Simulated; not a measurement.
DFT, PBE, plane waves, the program's default PAW files: Be2TlF5, atoms displaced (from the phase in space group 15, mp-27187) (Be4F10Tl2), 16 atoms. Basis and mesh were picked for this test and aren't claimed converged.

```yaml
cell: 4.64, 4.64, 12.21 Å; 91.3, 91.3, 59.8°
distance_to_the_nearest_atom: 1.51 to 2.79 Å
task: single point
k mesh: 6×6×2
hamiltonian.xc: pbe
kind_of_files: paw
scf.occupations.method: fermi_dirac
scf.occupations.width: 0.05 eV
output.forces: true
binding of workers (--pin): off
k-point pools (--kpoint-pools): 1
memory maximum (--max-ram): 8GiB
accuracy: medium (default)
basis.precision: auto (default)
basis.xc_grid: 2 (default)
scf.mixing.algorithm: auto (default)
scf.mixing.preconditioner: auto (default)
scf.convergence.dr2_threshold: 2.2707e-07 (default)
scf.lower_state_search: light (default)
k-points after symmetry: 40
bands_at_the_start: 68
electrons: 104
plane waves at Γ: 4463
cutoff (eV): 420
FFT grid: 32×32×90
symmetry_operations: 1
```

One run each.

All on 4 threads. Base settings, kept where nothing else is said: scf.eigensolver.kind = auto (default), scf.eigensolver.mixed_precision = false (default), scf.eigensolver.cushion = auto (default), scf.eigensolver.full_accuracy = false (default), scf.algorithm = auto (default) (scf.eigensolver.max_subspace_factor, scf.eigensolver.real_solve not set). The settings tried:
- scf.eigensolver.kind = davidson, scf.eigensolver.cushion = true
- scf.eigensolver.kind = davidson, scf.eigensolver.max_subspace_factor = 2
- the base settings
- scf.eigensolver.real_solve = false
- scf.eigensolver.kind = davidson
- scf.eigensolver.full_accuracy = true
- scf.algorithm = direct_min
- scf.algorithm = density_mixing
- scf.eigensolver.mixed_precision = true
- scf.eigensolver.kind = davidson, scf.eigensolver.mixed_precision = true
- scf.eigensolver.kind = davidson, scf.eigensolver.max_subspace_factor = 6

Name the extremes by applications of H to a band: fewest, most, and any that don't converge.

Fewest applications of H to a band, with those close behind: scf.eigensolver.real_solve = false (41219); the base settings (41272); scf.algorithm = density_mixing (41272). Most among those that reach the base run's result: scf.algorithm = direct_min (114320). All converged.

```csv
setting,applications of H to a band,"SCF iterations (all cycles of the run, searches included)",end
scf.eigensolver.real_solve = false,41219,7,converged
the base settings,41272,7,converged
scf.algorithm = density_mixing,41272,7,converged
"scf.eigensolver.kind = davidson, scf.eigensolver.max_subspace_factor = 6",58326,7,converged
scf.eigensolver.kind = davidson,60635,7,converged
"scf.eigensolver.kind = davidson, scf.eigensolver.mixed_precision = true",61866,7,converged
scf.eigensolver.mixed_precision = true,61866,7,converged
"scf.eigensolver.kind = davidson, scf.eigensolver.cushion = true",66620,7,converged
"scf.eigensolver.kind = davidson, scf.eigensolver.max_subspace_factor = 2",67229,7,converged
scf.eigensolver.full_accuracy = true,88243,7,converged
scf.algorithm = direct_min,114320,6,converged
```

An iteration's cost differs between solvers, so these counts don't give the time.

Keys are those of the program.
